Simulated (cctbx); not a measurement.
**A disordered crystal of nominal CrRh2S4**

Cell a = 12.2480 Å, b = 3.6380 Å, c = 6.2530 Å, α = 90.00°, β = 119.79°, γ = 90.00°; space group C2/m (no. 12); nominal formula CrRh2S4.

The data are simulated with cctbx, not measured: Mo Kα, λ = 0.71073 Å, to d = 0.65 Å, 95 % of the full sphere, strongest reflection 70000 counts, noise from counting, a 2 % proportional error and a noise floor of 8 counts (s.d.); no absorption.

With every site full:

```text
Rint 0.015, 523 unique reflections to 0.65 A
cycle     R1     wR2    GooF  max shift (A)
   1  0.1716  0.3699  21.135   0.00043
   2  0.0108  0.0300   1.716   0.00000
final R1 0.0108 wR2 0.0300 GooF 1.716  parameters 22  data/parameter 23.8
atom        x        y        z      Ueq    occ   su(xyz)  su(Uiso or U11)
Rh1    0.25650  0.00000  0.26632   0.0052  1.000  0.00003  0.0001
Cr2    0.00000  0.00000  0.00000   0.0022  1.000  0.00000  0.0001
S1     0.12883  0.00000  0.45595   0.0057  1.000  0.00008  0.0002
S2     0.37076  0.00000  0.03010   0.0081  1.000  0.00009  0.0002
difference map: max 1.24 min -0.61 rms 0.13
Q1    0.0081  0.0000  0.0540    4    1.25  0.30 A from Cr2
Q2    0.1186  0.5000  0.0823    4    0.38  0.78 A from S2
Q3    0.1933  0.5000  0.1654    4    0.38  1.08 A from S2
Q4    0.0390  0.5000  0.0554    4    0.33  1.45 A from S2
Q5    0.1632  0.0000  0.9999    4    0.29  1.48 A from Rh1
Q6    0.0647  0.2753  0.0024    8    0.28  1.22 A from S2
```

With the occupancies of the suspect sites free, each still typed as its main element:

```text
Rint 0.015, 523 unique reflections to 0.65 A
cycle     R1     wR2    GooF  max shift (A)
   1  0.0892  0.2047  11.719   0.00019
  15  0.0068  0.0165   0.947   0.00001
final R1 0.0068 wR2 0.0165 GooF 0.944  parameters 24  data/parameter 21.8
atom        x        y        z      Ueq    occ   su(xyz)  su(Uiso or U11)
Rh1    0.25651  0.00000  0.26633   0.0050  0.988  0.00001  0.0000
Cr2    0.00000  0.00000  0.00000   0.0036  1.037  0.00000  0.0001
S1     0.12880  0.00000  0.45590   0.0059  1.000  0.00005  0.0001
S2     0.37078  0.00000  0.03007   0.0084  1.000  0.00005  0.0001
su of occupancy Rh1: 0.002
su of occupancy Cr2: 0.003
difference map: max 0.35 min -0.28 rms 0.08
Q1    0.1184  0.5000  0.0812    4    0.36  0.77 A from S2
Q2    0.2370  0.0000  0.1452    4    0.32  0.67 A from Rh1
Q3    0.1970  0.5000  0.1713    4    0.30  1.11 A from S2
Q4    0.1721  0.0000  0.3998    4    0.27  0.77 A from S1
Q5    0.0740  0.0000  0.8280    4    0.27  1.72 A from Cr2
Q6    0.1493  0.0000  0.5998    4    0.26  0.81 A from S1
```

**Question.** What is the disorder?

X-rays count electrons. Rh1 refines to 0.988(0.002), or 44.5 electrons; the site truly holds 0.975 Rh and 0.025 Cr, 44.5 electrons, which is 0.988 of Rh; Cr2 refines to 1.037(0.003), or 24.9 electrons; the site truly holds 0.95 Cr and 0.05 Rh, 25.0 electrons, which is 1.044 of Cr. A value under 1 can't tell vacancies from a lighter guest, and one over 1 needs a heavier guest; chemistry or a second radiation must settle which. Occupancy correlates with U and the scale, and the two elements' form factors differ in shape, so the match is approximate.

Freeing them takes R1 from 0.0108 to 0.0068 and GooF from 1.72 to 0.94.

This is a model crystal, built by substitution and not relaxed, with assumed displacement parameters.

Run times and hardware (cctbx, CrRh2S4), all on 1 thread of Arm Neoverse N1, shared host:

| run | wall time |
| --- | --- |
| refinement (altered settings) | 0.64 s |
| refinement | 1.4 s |

[Middle refinement cycles are left out of these outputs.]

[Logs are printed without paths, hosts, clocks, repeated set-up lines and the standing remarks that a program may print on its own settings, such as how far it seeks lower states.]
